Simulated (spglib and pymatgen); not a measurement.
Simulated powder pattern, Cu Kα, λ = 1.54184 Å (kinematic, ideal powder, no thermal factors, no anomalous dispersion; the 14 strongest lines at most, above 1 %, up to 2θ = 90°):

```tsv
2θ (°)	I/Imax (%)
14.19	88
18.61	36
27.35	72
28.72	93
28.99	91
29.35	90
37.27	52
37.73	50
38.27	46
44.96	100
45.06	49
48.79	33
49.37	34
50.00	33
```

### Question
To which candidate does the pattern belong?
A. Ag3SBr, Cmcm (No. 63), a = 9.9790 Å, b = 9.7977 Å, c = 9.9171 Å, α = β = γ = 90.00°
B. LiFeBr4, P2₁/c (No. 14), a = 7.4710 Å, b = 6.9056 Å, c = 13.5840 Å, α = γ = 90.00°, β = 92.83°
C. RbFeBr4, Pnma (No. 62), a = 11.9343 Å, b = 7.5317 Å, c = 9.8644 Å, α = β = γ = 90.00°
D. FeAgBr4, P2₁/c (No. 14), a = 7.5654 Å, b = 6.9889 Å, c = 13.8942 Å, α = γ = 90.00°, β = 92.44°

### Answer
D, FeAgBr4, P2₁/c (No. 14), a = 7.5654 Å, b = 6.9889 Å, c = 13.8942 Å, α = γ = 90.00°, β = 92.44°

Other candidates: RbFeBr4, DFT-relaxed, Materials Project mp-1209606; Ag3SBr, DFT-relaxed, Materials Project mp-1105645; LiFeBr4, DFT-relaxed, Materials Project mp-1211043.

Structure: Materials Project mp-1212706, relaxed with DFT. Analysis: spglib and pymatgen, 0.01 Å.
